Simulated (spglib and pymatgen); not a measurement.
**Cs₃InBr₆ in Fm-3m**

Space group Fm-3m (No. 225); a = b = c = 12.087 Å, α = β = γ = 90.00°

```json
[
 {"atom": "Cs", "site": "8c", "symmetry": "-43m", "x": "0.2500", "y": "0.2500", "z": "0.2500"},
 {"atom": "Cs", "site": "4b", "symmetry": "m-3m", "x": "0.5000", "y": "0.5000", "z": "0.5000"},
 {"atom": "In", "site": "4a", "symmetry": "m-3m", "x": "0.0000", "y": "0.0000", "z": "0.0000"},
 {"atom": "Br", "site": "24e", "symmetry": "4m.m", "x": "0.0000", "y": "0.0000", "z": "0.2219"}
]
```

Task: What layers does a cut along (111) meet, and what is the surface unit cell?

Result: Surface mesh 8.547 Å × 8.547 Å, angle 120.0°, area 63.26 Å². The stacking repeats (up to a lateral shift) every 6.979 Å. Layers (atoms within 0.1 Å grouped), per mesh:

| layer | height (Å) | atoms | formal charge | gap to next (Å) |
|---|---|---|---|---|
| 1 | 0.00 | Cs | +1 | 1.74 |
| 2 | 1.74 | Cs | +1 | 0.20 |
| 3 | 1.94 | Br3 | -3 | 1.55 |
| 4 | 3.49 | In | +3 | 1.55 |
| 5 | 5.04 | Br3 | -3 | 0.20 |
| 6 | 5.23 | Cs | +1 | 1.74 |

With formal charges Cs +1, In +3, Br -1: every repeat unit of whole layers carries a dipole, Tasker type III (polar); the ideal cut needs charge compensation.

Coordinates from mp-1112651 of the Materials Project (computed, not measured). Worked out with spglib and pymatgen to 0.01 Å.
